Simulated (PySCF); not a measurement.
Gas-phase reaction: 3 GeH2 + H2 ⇌ Ge3H8

Method: PySCF energies plus ideal-gas RRHO corrections (1 bar). † marks an energy on the PBE0/def2-TZVP geometry and frequencies; other levels use their own. 6-31G* has spherical d functions here. All species are closed-shell singlets. Ge: all electrons, no relativistic terms. GeH2: computed as isolated molecules; such fragments, hydroxides, amides, oligomers or adducts are transient or little studied in the gas. The harmonic model lacks anharmonicity and excited electronic states, which grow with temperature; levels with a mode under 35 cm⁻¹ are left out. Internal rotation in Ge3H8 is treated as a harmonic vibration of one conformer, which makes the entropy rough.

ΔH° and ΔS° at 298 K: HF/6-31G* -490 kJ, -409 J/K; HF/def2-TZVP† -487 kJ, -405 J/K; PBE0/def2-QZVP† -573 kJ, -405 J/K; PBE0/def2-SVP† -588 kJ, -405 J/K; LDA/def2-TZVP† -667 kJ, -405 J/K.

Task: With the heat capacities included, give log10 K (1 bar) at 500, 600, 1200, 1400, 2000 K from HF/6-31G*, HF/def2-TZVP†, PBE0/def2-QZVP†, PBE0/def2-SVP†, LDA/def2-TZVP†.

Result: 
| T (K) | HF/6-31G* | HF/def2-TZVP† | PBE0/def2-QZVP† | PBE0/def2-SVP† | LDA/def2-TZVP† |
|---|---|---|---|---|---|
| 500 | 29.8 | 29.7 | 38.7 | 40.3 | 48.6 |
| 600 | 21.3 | 21.3 | 28.8 | 30.1 | 37.0 |
| 1200 | 0.3 | 0.5 | 4.2 | 4.9 | 8.3 |
| 1400 | -2.6 | -2.4 | 0.8 | 1.4 | 4.4 |
| 2000 | -7.6 | -7.4 | -5.1 | -4.7 | -2.6 |
